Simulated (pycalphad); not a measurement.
All values are pycalphad results on the COST 507 light-alloy database (1999) (1 atm), not direct measurements. The database dates from 1999; later assessments differ in places, in temperatures and in the compounds included. Phase fractions are per mole of atoms.

**Question.** Give the equilibrium state of W-68.1Al (at.%) at 1127 °C.

**Answer.** AL4W, fraction 0.822, with 80.0 Al at.%; bcc, fraction 0.178, with 13.0 Al at.%.

**Question.** Give the equilibrium state of W-68.1Al (at.%) at 2177 °C.

**Answer.** 
```
T = 2450.00 K, P = 101325 Pa, N = 1 mol of atoms
G = -172033 J/mol, H = 74076 J/mol, S = 100.45 J/(mol K)  (SER reference)
chemical potentials (J/mol): W -160501, Al -177435
phase             fraction       x(W)      x(Al)
LIQUID              0.9865     0.3105     0.6895
BCC_A2              0.0135     0.9372     0.0628
```

Database names, with the compositions (at.%) that they take in these runs: AL4W: Al 80 W 20. BCC_A2 is bcc.
